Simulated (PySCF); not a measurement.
Gas-phase reaction: CF4 + C ⇌ C2F4

Energies from PySCF, thermal terms from the rigid-rotor harmonic-oscillator model, ideal gas at 1 bar. 'Table' is the NASA 1993 thermochemical table (part measured, part estimated). After a fit of one offset per element over all species, the range-separated, M06-2X, PBE0/def2-QZVP and CCSD(T)/def2-TZVPP enthalpies, where run, lie to one side of the table for C2F4 (-34 kJ/mol): a fault of the table's entry, another state or a shared error of the levels is possible; this was not checked at source. † marks an energy on the PBE0/def2-TZVP geometry and frequencies. MP2 and CCSD(T) freeze the core. Open shells (unrestricted): C (multiplicity 3, electronic degeneracy 9); the rest are closed-shell singlets. Spin-orbit splitting is ignored; it lowers the true energy and changes the entropy of C. B3LYP is the form with VWN-RPA correlation. MP2 isn't extrapolated to the basis-set limit; its ΔH°(298 K) is -428.4 kJ in def2-SVP and -451.1 kJ in def2-TZVPP. CCSD(T) isn't extrapolated to the basis-set limit; its ΔH°(298 K) is -413.2 kJ in def2-SVP and -429.5 kJ in def2-TZVPP. The harmonic model lacks anharmonicity and excited electronic states, which grow with temperature; levels with a mode under 35 cm⁻¹ are left out. The table's entry may be an old estimate for C2F4 (not checked at source).

log10 K (1 bar standard state):

| T (K) | table | B3LYP/def2-TZVP† | BLYP/def2-TZVP† | CCSD(T)/def2-TZVPP† | MP2/def2-TZVPP† |
|---|---|---|---|---|---|
| 500 | 39.9 | 42.8 | 44.8 | 38.5 | 40.8 |
| 800 | 22.6 | 24.3 | 25.6 | 21.7 | 23.1 |
| 1400 | 10.2 | 11.2 | 11.9 | 9.6 | 10.4 |
| 1600 | 8.2 | 9.0 | 9.6 | 7.6 | 8.3 |
| 1800 | 6.6 | 7.3 | 7.8 | 6.1 | 6.7 |
Ten kJ in ΔG° is worth 1.04 decades in K at 500 K and 0.29 at 1800 K.
